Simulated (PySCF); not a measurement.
C$_{2}$H$_{11}$GeNO$_{2}$Si (SMILES C[N]([GeH3])[Si](C)(O)O), singlet, geometry from GFN2-xTB, atoms displaced at random by about 0.08 Å a coordinate; DF-TPSS/STO-3G, gradient (PySCF).

PySCF was given this input:
```python
from pyscf import gto, scf, dft

mol = gto.M(
    atom='''
Si   -1.28594320   -0.41142847   -0.45833325
C    -2.04360904   -1.87156234    0.11085865
O    -1.44028341    0.91370509    0.70668093
O    -1.85931933    0.10445688   -1.87283419
N     0.62394475   -0.42920290   -0.36936462
C     1.47391560   -1.11080436   -1.12642681
Ge    1.28121815    0.64645968    0.78893441
H    -3.14470777   -1.99197929   -0.04899023
H    -1.74691197   -2.28412955    1.08126469
H    -1.69830331   -2.67639196   -0.61854996
H    -2.42568223    1.22271041    0.75842733
H    -1.58552150    0.70801121   -2.35871397
H     1.12795427   -1.44064185   -2.20536093
H     1.24903163   -2.33390655   -0.71117283
H     2.40906110   -0.99413230   -1.17722666
H     0.79530146    2.33700838    0.54453113
H     2.69867348    0.71820280    0.48963958
H     0.94837602    0.56497941    2.23562282
''',
    basis='sto-3g',
    verbose=4,
)

mf = dft.RKS(mol)
mf.xc = 'tpss'
mf = mf.density_fit(auxbasis='def2-universal-jkfit')
mf.kernel()
g = mf.nuc_grad_method()
grad = g.kernel()
```

What the program printed (banner, timings and long lists left out):

```
PySCF version 2.14.0

[INPUT] verbose = 4
[INPUT] num. atoms = 18
[INPUT] num. electrons = 92
[INPUT] charge = 0
[INPUT] spin (= nelec alpha-beta = 2S) = 0
[INPUT] symmetry False subgroup None
[INPUT] Mole.unit = angstrom
[INPUT] Symbol           X                Y                Z      unit          X                Y                Z       unit  Magmom
[INPUT]  1 Si    -1.285943200000  -0.411428470000  -0.458333250000 AA   -2.430080459747  -0.777487128149  -0.866124316282 Bohr   0.0
[INPUT]  2 C     -2.043609040000  -1.871562340000   0.110858650000 AA   -3.861861391285  -3.536740247650   0.209492487039 Bohr   0.0
[INPUT]  3 O     -1.440283410000   0.913705090000   0.706680930000 AA   -2.721741186655   1.726652378721   1.335433415153 Bohr   0.0
[INPUT]  4 O     -1.859319330000   0.104456880000  -1.872834190000 AA   -3.513604311810   0.197394895027  -3.539143695822 Bohr   0.0
[INPUT]  5 N      0.623944750000  -0.429202900000  -0.369364620000 AA    1.179084694360  -0.811075932869  -0.697997971904 Bohr   0.0
[INPUT]  6 C      1.473915600000  -1.110804360000  -1.126426810000 AA    2.785296814724  -2.099116018373  -2.128638170267 Bohr   0.0
[INPUT]  7 Ge     1.281218150000   0.646459680000   0.788934410000 AA    2.421151409322   1.221631745774   1.490869965145 Bohr   0.0
[INPUT]  8 H     -3.144707770000  -1.991979290000  -0.048990230000 AA   -5.942636427092  -3.764295303906  -0.092578117479 Bohr   0.0
[INPUT]  9 H     -1.746911970000  -2.284129550000   1.081264690000 AA   -3.301185187024  -4.316379282526   2.043294132263 Bohr   0.0
[INPUT] 10 H     -1.698303310000  -2.676391960000  -0.618549960000 AA   -3.209328132342  -5.057647806388  -1.168890018761 Bohr   0.0
[INPUT] 11 H     -2.425682230000   1.222710410000   0.758427330000 AA   -4.583875079924   2.310587804555   1.433219939085 Bohr   0.0
[INPUT] 12 H     -1.585521500000   0.708011210000  -2.358713970000 AA   -2.996201399610   1.337947280022  -4.457323409486 Bohr   0.0
[INPUT] 13 H      1.127954270000  -1.440641850000  -2.205360930000 AA    2.131524651334  -2.722418540087  -4.167528163516 Bohr   0.0
[INPUT] 14 H      1.249031630000  -2.333906550000  -0.711172830000 AA    2.360327701619  -4.410444179829  -1.343921875932 Bohr   0.0
[INPUT] 15 H      2.409061100000  -0.994132300000  -1.177226660000 AA    4.552465696343  -1.878637778584  -2.224635973936 Bohr   0.0
[INPUT] 16 H      0.795301460000   2.337008380000   0.544531130000 AA    1.502901945867   4.416305789013   1.029014702000 Bohr   0.0
[INPUT] 17 H      2.698673480000   0.718202800000   0.489639580000 AA    5.099753776827   1.357206593896   0.925284705947 Bohr   0.0
[INPUT] 18 H      0.948376020000   0.564979410000   2.235622820000 AA    1.792170940905   1.067656350918   4.224714847628 Bohr   0.0

nuclear repulsion = 704.954108033743
number of shells = 39
number of NR pGTOs = 189
number of NR cGTOs = 63
basis = sto-3g
ecp = {}

******** <class 'pyscf.df.df_jk.DFRKS'> ********
method = DFRKS
initial guess = minao
damping factor = 0
level_shift factor = 0
DIIS = <class 'pyscf.scf.diis.CDIIS'>
diis_start_cycle = 1
diis_space = 8
diis_damp = 0
SCF conv_tol = 1e-09
SCF conv_tol_grad = None
SCF max_cycles = 50
direct_scf = False
XC library pyscf.dft.libxc version 7.1.2
    S. Lehtola, C. Steigemann, M. J. T. Oliveira, and M. A. L. Marques,  SoftwareX 7, 1–5 (2018)
XC functionals = tpss
    J. Tao, J. P. Perdew, V. N. Staroverov, and G. E. Scuseria,  Phys. Rev. Lett. 91, 146401 (2003)
    J. P. Perdew, J. Tao, V. N. Staroverov, and G. E. Scuseria,  J. Chem. Phys. 120, 6898 (2004)
    J. Tao, J. P. Perdew, V. N. Staroverov, and G. E. Scuseria,  Phys. Rev. Lett. 91, 146401 (2003)
    J. P. Perdew, J. Tao, V. N. Staroverov, and G. E. Scuseria,  J. Chem. Phys. 120, 6898 (2004)
radial grids:
    Treutler-Ahlrichs [JCP 102, 346 (1995); DOI:10.1063/1.469408] (M4) radial grids

becke partition: Becke, JCP 88, 2547 (1988); DOI:10.1063/1.454033
pruning grids: <function nwchem_prune>
grids dens level: 3
symmetrized grids: False
atomic radii adjust function: <function treutler_atomic_radii_adjust>
small_rho_cutoff = 0
Set gradient conv threshold to 3.16228e-05
Initial guess from minao.
tot grids = 218016
init E= -2621.92261424117
  HOMO = -0.410341194176547  LUMO = -0.179320404818581  gap/eV = 6.28640
cycle= 1 E= -2622.99837363811  delta_E= -1.08  |g|= 1.05  |ddm|= 5.17
  HOMO = 0.202026041471754  LUMO = 0.250821636392781  gap/eV = 1.32780
cycle= 2 E= -2622.29799802584  delta_E=  0.7  |g|= 1.88  |ddm|= 4.44
  HOMO = -0.0364534198324624  LUMO = 0.182110292604183  gap/eV = 5.94742
cycle= 3 E= -2623.36382201237  delta_E= -1.07  |g|= 0.356  |ddm|= 3.14
  HOMO = -0.0222440912920256  LUMO = 0.172159058524507  gap/eV = 5.28998
cycle= 4 E= -2623.40014902953  delta_E= -0.0363  |g|= 0.125  |ddm|= 0.771
  HOMO = -0.028839039279817  LUMO = 0.165774864939322  gap/eV = 5.29571
cycle= 5 E= -2623.40493519382  delta_E= -0.00479  |g|= 0.0431  |ddm|= 0.253
  HOMO = -0.0320771694182224  LUMO = 0.167667580464775  gap/eV = 5.43533
cycle= 6 E= -2623.40559232757  delta_E= -0.000657  |g|= 0.00574  |ddm|= 0.0857
  HOMO = -0.032000617309024  LUMO = 0.167845899720023  gap/eV = 5.43810
cycle= 7 E= -2623.40560366242  delta_E= -1.13e-05  |g|= 0.00197  |ddm|= 0.0122
  HOMO = -0.0318047682769553  LUMO = 0.167919043808179  gap/eV = 5.43476
cycle= 8 E= -2623.40560470105  delta_E= -1.04e-06  |g|= 0.000819  |ddm|= 0.004
  HOMO = -0.0319015355905933  LUMO = 0.16781724807407  gap/eV = 5.43462
cycle= 9 E= -2623.40560493808  delta_E= -2.37e-07  |g|= 0.000137  |ddm|= 0.00156
  HOMO = -0.0318938480086162  LUMO = 0.167826929422202  gap/eV = 5.43468
cycle= 10 E= -2623.40560494564  delta_E= -7.56e-09  |g|= 3.39e-05  |ddm|= 0.000293
  HOMO = -0.0318952705530565  LUMO = 0.167827965172597  gap/eV = 5.43475
cycle= 11 E= -2623.40560494599  delta_E= -3.56e-10  |g|= 6.4e-06  |ddm|= 6.45e-05
  HOMO = -0.0318941588434551  LUMO = 0.167827923423895  gap/eV = 5.43471
Extra cycle  E= -2623.405604946  delta_E= -4.55e-12  |g|= 5.63e-06  |ddm|= 2.62e-05
converged SCF energy = -2623.405604946

******** <class 'pyscf.df.grad.rks.Gradients'> for <class 'pyscf.df.df_jk.DFRKS'> ********
unit = Eh/Bohr
grid_response = False
--------------- DFRKS gradients ---------------
         x                y                z
0 Si    -0.0862541918    -0.1028447958    -0.0247295260
1 C     0.0360700234     0.1057537168     0.0320662240
2 O    -0.0128099035     0.0164763120     0.0088985708
3 O     0.1419639884     0.2642849817    -0.1696025876
4 N     0.1228829540    -0.1330376736    -0.0913849722
5 C     0.1762691460     0.2541815633     0.0872602254
6 Ge     0.0143144101    -0.0793001446    -0.0100606086
7 H    -0.0086854557    -0.0140225960    -0.0134515869
8 H     0.0015848578    -0.0098646338    -0.0071674880
9 H     0.0004207181    -0.0101883244    -0.0150469871
10 H     0.0003838843     0.0085757155     0.0059884953
11 H    -0.1260520707    -0.2498446592     0.1878028910
12 H    -0.0093094372    -0.0368284188    -0.0222262212
13 H    -0.0434745255    -0.0477560277     0.0225617149
14 H    -0.1911107613    -0.0394896849    -0.0036754673
15 H    -0.0213206556     0.0642076183    -0.0055498262
16 H     0.0139324177     0.0039270928    -0.0089675354
17 H    -0.0089181793     0.0056490508     0.0271796903
----------------------------------------------
```
